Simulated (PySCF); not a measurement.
Gas-phase reaction: 3 H3SiPH2 + 2 P ⇌ 5 PH3 + 3 Si

Method: PySCF energies plus ideal-gas RRHO corrections (1 bar). † marks an energy on the PBE0/def2-TZVP geometry and frequencies; other levels use their own. Open shells (unrestricted): P (multiplicity 4), Si (multiplicity 3); the rest are closed-shell singlets. Spin-orbit splitting is ignored; it lowers the true energy and changes the entropy of Si.

PBE/def2-SVP gives ΔH°(298 K) = 636 kJ.

Question: What do LDA/def2-TZVP†, M06-2X/def2-TZVP†, PBE/def2-TZVP† give?

Answer: LDA/def2-TZVP†: 696 kJ; M06-2X/def2-TZVP†: 647 kJ; PBE/def2-TZVP†: 631 kJ. For scale, ΔH°(298 K) is 636 kJ at this level, 641 kJ at ωB97M-V/def2-TZVP†, and runs from 559 to 704 kJ over the 20 levels computed († marks an energy on the PBE0/def2-TZVP geometry).
